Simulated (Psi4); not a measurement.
AlF, charge +1, doublet, at a GFN2-xTB geometry (such geometries of metal compounds can be far from the true shape) (a state made from the parent by changing its charge; the spin is typed, not shown lowest). Base run: CCSD/def2-SV(P) run with Psi4 1.11.

Input for Psi4:
```
memory 2 GB

molecule mol {
1 2
Al   -0.000000   -0.000000   -0.660215
F     0.000000    0.000000    0.953644
}

set {
  basis def2-sv(p)
  reference uhf
}

energy('ccsd')
print_variables()
```

Each row names what was changed in the base input (with any setting that the change needs).

| change | ΔE vs base (kcal/mol) | MP2 correlation (Eh) | CC correlation without the perturbative part (Eh) | basis functions | outcome |
|---|---|---|---|---|---|
| base | 0.000 | -0.22218 | -0.22402 | 32 | converged |
| freeze_core = on | 6.01 | -0.21249 | -0.21445 | 32 | converged |
| method = cisd | - | - | - | - | input refused |
| cc_type = df | -0.021 | -0.22220 | -0.22414 | 32 | converged |
| puream = on | 0.000 | -0.22218 | -0.22402 | 32 | converged |
| scf_type = pk; mp2_type = conv | 0.000 | -0.22218 | -0.22402 | 32 | converged |
| method = omp2 | -1.55 | -0.22220 | - | 32 | converged |
| method = ccsd(t) | -2.55 | -0.22218 | -0.22402 | 32 | converged |
| method = scs-mp2 | 7.18 | -0.22218 | - | 32 | converged |
| method = mp2.5 | 2.41 | -0.22220 | - | 32 | converged |

Open shells are given as the SCF converged; they aren't shown to be the lowest states, and a large step between rows can be another state.

- method = cisd: ended with `psi4.driver.p4util.exceptions.MissingMethodError: Method=cisd is not available for any derivative level under conditions CI_TYPE=CONV, REFERENCE=UHF, FREEZE_CORE=FALSE, QC_MODULE=(auto). See https://psicode.org/psi4manual/master/introduction.html#ss-cisd. Or d`
